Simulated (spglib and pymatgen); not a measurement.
Space group Pc (No. 7); a = 14.697 Å, b = 4.783 Å, c = 15.133 Å, α = γ = 90.00°, β = 119.34°

| atom | site | symmetry | x | y | z |
|---|---|---|---|---|---|
| Rb | 2a | 1 | 0.1224 | 0.0603 | 0.4098 |
| Rb | 2a | 1 | 0.3817 | 0.4630 | 0.3389 |
| Rb | 2a | 1 | 0.8790 | 0.6796 | 0.0912 |
| Rb | 2a | 1 | 0.6051 | 0.1379 | 0.1772 |
| H | 2a | 1 | 0.1269 | 0.6302 | 0.1200 |
| H | 2a | 1 | 0.2688 | 0.3279 | 0.0520 |
| H | 2a | 1 | 0.8351 | 0.0587 | 0.7828 |
| H | 2a | 1 | 0.6455 | 0.5442 | 0.3888 |
| S | 2a | 1 | 0.1352 | 0.0642 | 0.1771 |
| S | 2a | 1 | 0.3852 | 0.6415 | 0.0964 |
| S | 2a | 1 | 0.8935 | 0.5351 | 0.3484 |
| S | 2a | 1 | 0.6354 | 0.0476 | 0.9455 |
| O | 2a | 1 | 0.0441 | 0.1355 | 0.1877 |
| O | 2a | 1 | 0.1666 | 0.2955 | 0.1326 |
| O | 2a | 1 | 0.2225 | 0.0488 | 0.7702 |
| O | 2a | 1 | 0.0968 | 0.1784 | 0.5927 |
| O | 2a | 1 | 0.4465 | 0.7007 | 0.0460 |
| O | 2a | 1 | 0.4392 | 0.4586 | 0.1846 |
| O | 2a | 1 | 0.2869 | 0.4527 | 0.0111 |
| O | 2a | 1 | 0.3360 | 0.1149 | 0.6128 |
| O | 2a | 1 | 0.9942 | 0.5485 | 0.3496 |
| O | 2a | 1 | 0.8981 | 0.6341 | 0.4411 |
| O | 2a | 1 | 0.8169 | 0.7424 | 0.2581 |
| O | 2a | 1 | 0.8405 | 0.2646 | 0.3123 |
| O | 2a | 1 | 0.5283 | 0.0636 | 0.9279 |
| O | 2a | 1 | 0.6448 | 0.7450 | 0.3678 |
| O | 2a | 1 | 0.7137 | 0.1323 | 0.0484 |
| O | 2a | 1 | 0.6607 | 0.2217 | 0.4152 |

### Question
List the strongest reflections for Cu Kα radiation (λ = 1.54184 Å).

### Answer
Simulated powder pattern, Cu Kα, λ = 1.54184 Å (kinematic, ideal powder, no thermal factors, no anomalous dispersion; the 30 strongest lines at most, above 1 %, up to 2θ = 90°):

| 2θ (°) | d (Å) | I/Imax (%) | hkl |
|---|---|---|---|
| 22.02 | 4.037 | 7.4 | (111) |
| 22.18 | 4.009 | 18 | (-2 1 1) |
| 23.21 | 3.833 | 100 | (210) |
| 23.52 | 3.782 | 61 | (-2 0 4) |
| 25.98 | 3.430 | 4.9 | (-2 1 3) |
| 26.04 | 3.421 | 18 | (211) |
| 26.27 | 3.392 | 5.5 | (-3 1 1) |
| 27.04 | 3.298 | 14 | (004) |
| 27.55 | 3.237 | 5.9 | (013) |
| 27.73 | 3.217 | 11 | (-4 0 4) |
| 27.85 | 3.203 | 39 | (400) |
| 32.99 | 2.715 | 20 | (014) |
| 33.57 | 2.669 | 25 | (-4 1 4) |
| 35.29 | 2.543 | 13 | (213) |
| 35.49 | 2.529 | 9.6 | (312) |
| 35.61 | 2.521 | 4.8 | (-3 0 6) |
| 36.01 | 2.494 | 4.7 | (-5 1 3) |
| 36.04 | 2.492 | 5.1 | (-5 1 2) |
| 36.23 | 2.479 | 9.9 | (204) |
| 36.94 | 2.433 | 6.6 | (-4 1 5) |
| 37.29 | 2.411 | 4.6 | (-5 1 4) |
| 37.30 | 2.411 | 9.1 | (-6 0 4) |
| 38.28 | 2.351 | 13 | (-1 2 1)+(120) |
| 38.99 | 2.310 | 8.0 | (015) |
| 40.11 | 2.248 | 6.4 | (022) |
| 41.00 | 2.201 | 6.1 | (214) |
| 45.54 | 1.992 | 5.4 | (-3 2 4) |
| 46.58 | 1.950 | 5.9 | (610) |
| 48.59 | 1.874 | 6.0 | (-2 2 5) |
| 53.43 | 1.715 | 5.7 | (-8 1 4)+(-4 2 6) |

Structure: Materials Project mp-707377, relaxed with DFT. Worked out with spglib and pymatgen to 0.01 Å.
